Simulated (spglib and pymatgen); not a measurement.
```cif
data_Ni16Pr4Y4
_chemical_formula_sum 'Pr4 Y4 Ni16'
_space_group_name_H-M_alt 'F-43m'
_space_group_IT_number 216
_space_group_name_Hall 'F -4 2 3'
_cell_length_a 7.29602
_cell_length_b 7.29602
_cell_length_c 7.29602
_cell_angle_alpha 90.000
_cell_angle_beta 90.000
_cell_angle_gamma 90.000
loop_
_atom_site_label
_atom_site_type_symbol
_atom_site_symmetry_multiplicity
_atom_site_Wyckoff_symbol
_atom_site_fract_x
_atom_site_fract_y
_atom_site_fract_z
_atom_site_occupancy
Pr1 Pr 4 d 0.75000 0.75000 0.75000 1
Y1 Y 4 a 0.00000 0.00000 0.00000 1
Ni1 Ni 16 e 0.37476 0.37476 0.37476 1
```

Problem. Which lines does a powder of this crystal give with Cu Kα radiation (λ = 1.54184 Å)?

Solution. Simulated powder pattern, Cu Kα, λ = 1.54184 Å (kinematic, ideal powder, no thermal factors, no anomalous dispersion; the 30 strongest lines at most, above 1 %, up to 2θ = 90°):

```tsv
2θ (°)	d (Å)	I/Imax (%)	hkl
21.09	4.212	4.5	(111)
24.40	3.648	2.9	(200)
34.78	2.580	48	(220)
41.03	2.200	100	(311)
42.94	2.106	23	(222)
54.85	1.674	1.3	(331)
56.40	1.631	1.1	(420)
62.35	1.489	17	(422)
66.60	1.404	30	(511)+(333)
73.41	1.290	23	(440)
77.38	1.233	1.1	(531)
83.87	1.154	7.7	(620)
87.72	1.113	11	(533)
89.00	1.100	7.5	(622)
```

The structure is the DFT-relaxed one (GGA, GGA+U or r2SCAN) of Materials Project entry mp-1219745. Analysis: spglib and pymatgen, 0.01 Å.
